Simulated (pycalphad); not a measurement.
An equivalent pycalphad script:

```python
from pycalphad import Database, equilibrium, calculate, variables as v
import numpy as np
db = Database('COST507.tdb')
comps = ['MN', 'CR', 'VA']
phases = ['BCC_A2', 'CBCC_A12', 'CR3MN5', 'CUB_A13', 'FCC_A1', 'HIGH_SIGMA', 'LIQUID', 'SIGMA']
eq = equilibrium(db, comps, phases, {v.X('CR'): 0.0129, v.T: np.arange(2400, 499, -75), v.P: 101325, v.N: 1}, output=['HM', 'SM'])
```

Source of the numbers: pycalphad with the COST 507 light-alloy database (1999); pressure 1 atm. No gas phase is included, though pure Mn would boil below 2400 K. The data set is of 1999 and partly superseded. Amounts are mole fractions of atoms. Diffusion is slow at the low end, where real alloys seldom reach equilibrium.

Results at three of the temperatures:

```
T = 1500.00 K, P = 101325 Pa, N = 1 mol of atoms
G = -88632 J/mol, H = 48817 J/mol, S = 91.63 J/(mol K)  (SER reference)
chemical potentials (J/mol): Mn -88312, Cr -113140
phase             fraction      x(Mn)      x(Cr)
BCC_A2              1.0000     0.9871     0.0129
```

```
T = 1200.00 K, P = 101325 Pa, N = 1 mol of atoms
G = -63054 J/mol, H = 32294 J/mol, S = 79.46 J/(mol K)  (SER reference)
chemical potentials (J/mol): Mn -62748, Cr -86456
phase             fraction      x(Mn)      x(Cr)
CUB_A13             1.0000     0.9871     0.0129
```

```
T = 975.00 K, P = 101325 Pa, N = 1 mol of atoms
G = -46098 J/mol, H = 21517 J/mol, S = 69.35 J/(mol K)  (SER reference)
chemical potentials (J/mol): Mn -45742, Cr -73319
phase             fraction      x(Mn)      x(Cr)
CBCC_A12            1.0000     0.9871     0.0129
```

Changes of the phase set, refined by bisection:

```
T (K)   phases above  phases below
------  ------------  ------------
1520.2        liquid  bcc + liquid
1520.0  bcc + liquid           bcc
1381.5           bcc    bcc + β-Mn
1381.2    bcc + β-Mn          β-Mn
1011.6          β-Mn   α-Mn + β-Mn
999.5    α-Mn + β-Mn          α-Mn
```

BCC_A2 is bcc; CBCC_A12 is α-Mn; CUB_A13 is β-Mn.
